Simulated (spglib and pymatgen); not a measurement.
Space group P4/mbm (No. 127); a = b = 7.956 Å, c = 4.459 Å, α = β = γ = 90.00°

| atom | site | symmetry | x | y | z |
|---|---|---|---|---|---|
| La | 4h | m.2m | 0.1760 | 0.3240 | 0.5000 |
| La | 2a | 4/m.. | 0.0000 | 0.0000 | 0.0000 |
| Si | 4g | m.2m | 0.3910 | 0.1090 | 0.0000 |

**Question.** What layers does a cut along (100) meet, and what is the surface unit cell?

**Answer.** Surface mesh 4.459 Å × 7.956 Å, angle 90.0°, area 35.48 Å². The stacking repeats (up to a lateral shift) every 7.956 Å. Layers (atoms within 0.1 Å grouped), per mesh:

```json
[
 {"layer": "1", "height (Å)": "0.00", "atoms": "La", "gap to next (Å)": "0.53"},
 {"layer": "2", "height (Å)": "0.53", "atoms": "Si", "gap to next (Å)": "0.87"},
 {"layer": "3", "height (Å)": "1.40", "atoms": "La", "gap to next (Å)": "0.87"},
 {"layer": "4", "height (Å)": "2.27", "atoms": "Si", "gap to next (Å)": "0.53"},
 {"layer": "5", "height (Å)": "2.80", "atoms": "La", "gap to next (Å)": "1.18"},
 {"layer": "6", "height (Å)": "3.98", "atoms": "La", "gap to next (Å)": "0.53"},
 {"layer": "7", "height (Å)": "4.51", "atoms": "Si", "gap to next (Å)": "0.87"},
 {"layer": "8", "height (Å)": "5.38", "atoms": "La", "gap to next (Å)": "0.87"},
 {"layer": "9", "height (Å)": "6.25", "atoms": "Si", "gap to next (Å)": "0.53"},
 {"layer": "10", "height (Å)": "6.78", "atoms": "La", "gap to next (Å)": "1.18"}
]
```

Coordinates from mp-10162 of the Materials Project (computed, not measured). By spglib and pymatgen, symprec 0.01 Å.
